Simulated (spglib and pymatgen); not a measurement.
```cif
data_Ga9Gd3Os3
_chemical_formula_sum 'Gd3 Ga9 Os3'
_space_group_name_H-M_alt 'Pm-3m'
_space_group_IT_number 221
_space_group_name_Hall '-P 4 2 3'
_cell_length_a 6.42089
_cell_length_b 6.42089
_cell_length_c 6.42089
_cell_angle_alpha 90.000
_cell_angle_beta 90.000
_cell_angle_gamma 90.000
loop_
_atom_site_label
_atom_site_type_symbol
_atom_site_symmetry_multiplicity
_atom_site_Wyckoff_symbol
_atom_site_fract_x
_atom_site_fract_y
_atom_site_fract_z
_atom_site_occupancy
Gd1 Gd 3 c 0.00000 0.50000 0.50000 1
Ga1 Ga 8 g 0.20764 0.20764 0.20764 1
Ga2 Ga 1 b 0.50000 0.50000 0.50000 1
Os1 Os 3 d 0.00000 0.00000 0.50000 1
```

### Question
How many optical modes are there at Γ, of which symmetry, and which show in IR and Raman spectra?

### Answer
Point group m-3m, 15 atoms in the primitive cell, 45 modes. Γ = A1g + Eg + T1g + 2T2g + A2u + Eu + 7T1u + 3T2u. Acoustic: T1u. IR active: 6T1u. Raman active: A1g + Eg + 2T2g. Silent: T1g + A2u + Eu + 3T2u. (Labels as in phonopy's character tables, standard setting.)

### Question
Can this crystal be polar, piezoelectric or chiral, and how many independent tensor components has it?

### Answer
- Point group = m-3m
- Centre of inversion = yes
- Chiral (Sohncke) group = no
- Spontaneous polarisation = forbidden
- Dielectric tensor = 1 independent; non-zero ε11, ε22, ε33
- Piezoelectric tensor = all zero
- Elastic tensor = 3 independent; non-zero C11, C12, C13, C22, C23, C33, C44, C55, C66

(Cartesian frame: a along x, b in the xy plane; Voigt indices.)

Coordinates from mp-1212456 of the Materials Project (computed, not measured). Analysis: spglib and pymatgen, 0.01 Å.
